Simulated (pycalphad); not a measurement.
Computed with pycalphad from the COST 507 light-alloy database (1999), at 1 atm. The data set is of 1999 and partly superseded. Phase fractions are per mole of atoms.

Task: Give the equilibrium state of Al-37.6Sn (at.%) at 502 °C.

Result: LIQUID, fraction 0.515, with 72.9 Sn at.%; FCC_A1, fraction 0.485, with 0.13 Sn at.%.

Task: Give the equilibrium state of Al-37.6Sn (at.%) at 102 °C.

Result: FCC_A1, fraction 0.623, with <0.01 Sn at.%; BCT_A5, fraction 0.377, with 99.87 Sn at.%.

FCC_A1 is fcc; BCT_A5 is bct (Sn).
